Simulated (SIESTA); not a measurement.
Input and output of a relaxation of the atoms for a (100) slab of MgF2 (cut from a parent of space group no. 136; 12 atoms in the cell) (SIESTA).

Method of the run: GGA PBE, numerical atomic orbitals DZP, PseudoDojo PBE standard norm-conserving potentials (rewritten from UPF to PSML) run with SIESTA.

The change in words: 12 atoms deep slab; MD.TypeOfRun: default → CG; MD.Steps: default → 40; MD.MaxForceTol: default → 0.02 eV/Ang. Reference geometry:
```
MgF2
1.0
    4.59690     0.00000     0.00000
    0.00000     3.03475     0.00000
    0.00000     0.00000    18.10970
Mg F
2 4
Cartesian
  0.00000   0.00000  10.20409
  2.29845   1.51737   7.90561
  1.39286   0.00000   7.00000
  0.90559   1.51737   9.29850
  3.69131   1.51737  11.10971
  3.20404   0.00000   8.81120
```

Reference input (self-consistent single point, DFT, GGA PBE, numerical atomic orbitals DZP, PseudoDojo PBE standard norm-conserving potentials (rewritten from UPF to PSML)): XC.functional = GGA; XC.authors = PBE; potentials = PseudoDojo PBE standard; PAO.BasisSize = DZP; PAO.EnergyShift = 0.01 Ry; MeshCutoff = 400 Ry; kgrid.MonkhorstPack = 3 4 1; OccupationFunction = FD; ElectronicTemperature = 580.23 K; MaxSCFIterations = 150; SCF.Mixer.Method = Pulay; SCF.Mixer.Weight = 0.1. This run's input differs from it in these lines:

```diff
@@ -4,3 +4,3 @@
 
-NumberOfAtoms                6
+NumberOfAtoms                12
 NumberOfSpecies              2
@@ -14,3 +14,3 @@
      0.000000000    3.034750000    0.000000000
-     0.000000000    0.000000000   18.109704000
+     0.000000000    0.000000000   22.706606000
 %endblock LatticeVectors
@@ -18,8 +18,14 @@
 %block AtomicCoordinatesAndAtomicSpecies
-     0.000000000    0.000000000   10.204093816  1
-     2.298450000    1.517375000    7.905610184  1
-     1.392860700    0.000000000    6.999998216  2
-     0.905589300    1.517375000    9.298499958  2
-     3.691310700    1.517375000   11.109705784  2
-     3.204039300    0.000000000    8.811204042  2
+     0.000000000    0.000000000   10.204098964  1
+     2.298450000    1.517375000    7.905600065  1
+     1.392860700    0.000000000    6.999992498  2
+     0.905589300    1.517375000    9.298514103  2
+     3.691310700    1.517375000   11.109706531  2
+     3.204039300    0.000000000    8.811184925  2
+     0.000000000    0.000000000   14.801005935  1
+     2.298450000    1.517375000   12.502507036  1
+     1.392860700    0.000000000   11.596899469  2
+     0.905589300    1.517375000   13.895421075  2
+     3.691310700    1.517375000   15.706613502  2
+     3.204039300    0.000000000   13.408091897  2
 %endblock AtomicCoordinatesAndAtomicSpecies
@@ -45,2 +51,5 @@
 Diag.ParallelOverK           true
+MD.TypeOfRun                 CG
+MD.Steps                     40
+MD.MaxForceTol               0.02 eV/Ang
 WriteForces                  true
```

Log, with long lists cut:

```
        iscf     Eharris(eV)        E_KS(eV)     FreeEng(eV)     dDmax    Ef(eV) dHmax(eV)
   scf:    1   -11847.641558   -11842.627146   -11842.627146  1.735685 -4.354006  6.495827
   scf:    2   -11844.842300   -11843.777332   -11843.777332  0.069115 -4.599860  4.947372
   scf:    3   -11846.050971   -11845.477861   -11845.477861  0.234794 -5.591859  1.905987
   scf:    4   -11845.513747   -11845.509857   -11845.509857  0.060002 -5.902059  1.322812
   scf:    5   -11845.541021   -11845.527614   -11845.527614  0.023285 -6.461009  0.478305
   scf:    6   -11845.518794   -11845.529715   -11845.529715  0.032515 -6.507692  0.348909
   scf:    7   -11845.533157   -11845.533678   -11845.533678  0.017482 -6.448623  0.106750
   scf:    8   -11845.534250   -11845.534070   -11845.534070  0.002905 -6.483593  0.005086
   scf:    9   -11845.534074   -11845.534072   -11845.534072  0.000341 -6.482706  0.001475
   scf:   10   -11845.534072   -11845.534072   -11845.534072  0.000041 -6.482422  0.001277
   scf:   11   -11845.534073   -11845.534073   -11845.534073  0.000139 -6.481947  0.000504
   scf:   12   -11845.534073   -11845.534073   -11845.534073  0.000031 -6.481909  0.000372
SCF Convergence by DM+H criterion
max |DM_out - DM_in|         :     0.0000308010
max |H_out - H_in|      (eV) :     0.0003718941
SCF cycle converged after 12 iterations

Using DM_out to compute the final energy and forces

siesta: E_KS(eV) =           -11845.5341

siesta: E_KS - E_eggbox =    -11845.5341

siesta: Atomic forces (eV/Ang):
     1    0.153274    0.000000   -0.091305
   [... lines left out ...]
outcell: Cell volume (Ang**3)        :    316.7672
        iscf     Eharris(eV)        E_KS(eV)     FreeEng(eV)     dDmax    Ef(eV) dHmax(eV)
siesta: FreeEng =    -11845.907079
siesta: Cell volume =        316.767196 Ang**3
siesta:          -3.18042397         -3.12675784  kBar
   [... lines left out ...]
              0.002   0.003   0.002   0.002   0.002
   4  7.520   1.840   0.014   2.064   2.156   2.134  -0.203  -0.256  -0.240
   [... 13 lines left out ...]

mulliken: Qtot =       96.000

Mulliken Atomic Populations:
Atom #   charge [q] valence [e]  Species
     1     0.981605    9.018395  Mg
     2     1.081730    8.918270  Mg
     3    -0.530782    7.530782  F
     4    -0.519624    7.519624  F
     5    -0.500648    7.500648  F
     6    -0.512282    7.512282  F
     7     1.081731    8.918269  Mg
     8     0.981606    9.018394  Mg
     9    -0.500648    7.500648  F
    10    -0.512281    7.512281  F
    11    -0.530784    7.530784  F
    12    -0.519624    7.519624  F
 Total     0.000000

siesta: Electric dipole (a.u.)  =    0.000000    0.000000    0.000010
siesta: Electric dipole (Debye) =    0.000000    0.000000    0.000025
```

The relaxation ended unconverged. 

The starting cell has typed, rounded lattice constants, without a prior relaxation at this level. The slab is cut from that crystal, and its faces start unrelaxed. Its lattice was rescaled by up to half a per cent. Values carry the incompleteness of an atom-centred basis.

Cost on one core of a shared machine: roughly 10 min.
